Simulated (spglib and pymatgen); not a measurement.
Space group P6₃/mmc (No. 194); a = 6.1257 Å, b = 6.1257 Å, c = 14.5512 Å, α = 90.00°, β = 90.00°, γ = 120.00°

```json
[
 {"atom": "K", "site": "2b", "symmetry": "-6m2", "x": "0.0000", "y": "0.0000", "z": "0.2500"},
 {"atom": "K", "site": "4f", "symmetry": "3m.", "x": "0.3333", "y": "0.6667", "z": "0.1165"},
 {"atom": "Na", "site": "2a", "symmetry": "-3m.", "x": "0.0000", "y": "0.0000", "z": "0.0000"},
 {"atom": "Re", "site": "4f", "symmetry": "3m.", "x": "0.6667", "y": "0.3333", "z": "0.1492"},
 {"atom": "O", "site": "6h", "symmetry": "mm2", "x": "0.5308", "y": "0.0616", "z": "0.2500"},
 {"atom": "O", "site": "12k", "symmetry": ".m.", "x": "0.3658", "y": "0.1829", "z": "0.0936"}
]
```

In the conventional cell, repeated periodically, the K atom at (0.0000, 0.0000, 0.2500) of the first cell is removed; no atom relaxes.

Q: What space group results, and how do the sites split?

A: Hexagonal, point group -6m2 (order 12, from 24), Pearson symbol hP29. Geometry alone; nothing is said of energy. Sites in one of the equivalent settings:

Space group P-6m2 (No. 187); a = b = 6.1257 Å, c = 14.5512 Å, α = β = 90.00°, γ = 120.00°

```csv
atom,site,symmetry,x,y,z
K,1b,-6m2,0.0000,0.0000,0.5000
K,2i,3m.,0.6667,0.3333,0.3665
K,2h,3m.,0.3333,0.6667,0.1335
Na,2g,3m.,0.0000,0.0000,0.2500
Re,2i,3m.,0.6667,0.3333,0.1008
Re,2h,3m.,0.3333,0.6667,0.3992
O,3k,mm2,0.0616,0.5308,0.5000
O,3j,mm2,0.5308,0.0616,0.0000
O,6n,.m.,0.1829,0.3658,0.3436
O,6n,.m.,0.3658,0.1829,0.1564
```

The structure is the DFT-relaxed one (GGA, GGA+U or r2SCAN) of Materials Project entry mp-541393. Analysis: spglib and pymatgen, 0.01 Å.
